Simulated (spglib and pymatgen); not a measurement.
Simulated powder pattern, Cu Kα1, λ = 1.54056 Å (kinematic, ideal powder, no thermal factors, no anomalous dispersion; the 14 strongest lines at most, above 1 %, up to 2θ = 90°):

| 2θ (°) | I/Imax (%) |
|---|---|
| 21.66 | 13 |
| 24.95 | 30 |
| 30.97 | 23 |
| 35.57 | 16 |
| 35.83 | 31 |
| 37.87 | 38 |
| 42.03 | 100 |
| 42.49 | 61 |
| 44.16 | 16 |
| 47.87 | 20 |
| 57.94 | 12 |
| 68.31 | 21 |
| 68.64 | 15 |
| 75.94 | 23 |

Q: Which structure gives this pattern?
(A) Sm(CoB)4, P4₂/n, origin choice 1 (No. 86), a = b = 6.9748 Å, c = 3.7722 Å, α = β = γ = 90.00°
(B) CeCo4B, P6/mmm (No. 191), a = b = 4.9957 Å, c = 6.9020 Å, α = β = 90.00°, γ = 120.00°
(C) Er3Co11B4, P6/mmm (No. 191), a = b = 4.9976 Å, c = 9.7431 Å, α = β = 90.00°, γ = 120.00°
(D) Ce(CoB)4, P4₂/nmc, origin choice 1 (No. 137), a = b = 5.0437 Å, c = 7.0333 Å, α = β = γ = 90.00°

A: D, Ce(CoB)4, P4₂/nmc, origin choice 1 (No. 137), a = b = 5.0437 Å, c = 7.0333 Å, α = β = γ = 90.00°

Other candidates: CeCo4B, DFT-relaxed, Materials Project mp-21878; Sm(CoB)4, DFT-relaxed, Materials Project mp-1105839; Er3Co11B4, DFT-relaxed, Materials Project mp-1181434.

The structure is the DFT-relaxed one (GGA, GGA+U or r2SCAN) of Materials Project entry mp-22165. Worked out with spglib and pymatgen to 0.01 Å.
